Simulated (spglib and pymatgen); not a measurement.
A powder of Er₂Al₃Co is hexagonal.

Simulated powder pattern, Co Kα, λ = 1.79026 Å (kinematic, ideal powder, no thermal factors, no anomalous dispersion; the 18 strongest lines at most, above 1 %, up to 2θ = 90°):

| 2θ (°) | I/Imax (%) |
|---|---|
| 21.95 | 21 |
| 24.14 | 38 |
| 25.09 | 27 |
| 32.86 | 13 |
| 38.51 | 98 |
| 43.06 | 84 |
| 44.77 | 10 |
| 45.97 | 100 |
| 46.52 | 26 |
| 59.13 | 16 |
| 61.93 | 4.7 |
| 67.62 | 20 |
| 69.67 | 18 |
| 72.81 | 38 |
| 74.93 | 24 |
| 80.61 | 22 |
| 82.54 | 19 |
| 87.57 | 8.1 |

**Question.** Assign Miller indices and find the cell.

**Answer.** Centring P, a = 5.428 Å, b = 5.428 Å, c = 8.560 Å, α = 90.00°, β = 90.00°, γ = 120.00°. Lines: 21.95° (1 0 -1 0), 24.14° (0002), 25.09° (1 0 -1 1), 32.86° (1 0 -1 2), 38.51° (1 1 -2 0), 43.06° (1 0 -1 3), 44.77° (2 0 -2 0), 45.97° (1 1 -2 2), 46.52° (2 0 -2 1), 59.13° (2 0 -2 3), 61.93° (2 1 -3 1), 67.62° (1 0 -1 5), 69.67° (3 0 -3 0), 72.81° (2 1 -3 3), 74.93° (3 0 -3 2), 80.61° (2 0 -2 5), 82.54° (2 2 -4 0), 87.57° (2 2 -4 2). The structure behind the pattern has space group P6₃/mmc (No. 194); the lines alone need not fix it.

Coordinates from mp-567849 of the Materials Project (computed, not measured). Analysis: spglib and pymatgen, 0.01 Å.
